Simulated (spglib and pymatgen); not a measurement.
Space group C2/c (No. 15); a = 7.670 Å, b = 5.549 Å, c = 7.841 Å, α = γ = 90.00°, β = 97.18°

| atom | site | symmetry | x | y | z |
|---|---|---|---|---|---|
| Pd | 4c | -1 | 0.2500 | 0.2500 | 0.0000 |
| S | 4e | 2 | 0.0000 | 0.0767 | 0.2500 |
| O | 8f | 1 | 0.3384 | 0.4294 | 0.2181 |
| O | 8f | 1 | 0.0176 | 0.2277 | 0.0971 |

### Question
Decompose the zone-centre vibrations into irreducible representations and say which are IR or Raman active.

### Answer
Point group 2/m, 12 atoms in the primitive cell, 36 modes. Γ = 7Ag + 8Bg + 10Au + 11Bu. Acoustic: Au + 2Bu. IR active: 9Au + 9Bu. Raman active: 7Ag + 8Bg. Silent: none. (Labels as in phonopy's character tables, standard setting.)

Coordinates from mp-28952 of the Materials Project (computed, not measured). By spglib and pymatgen, symprec 0.01 Å.
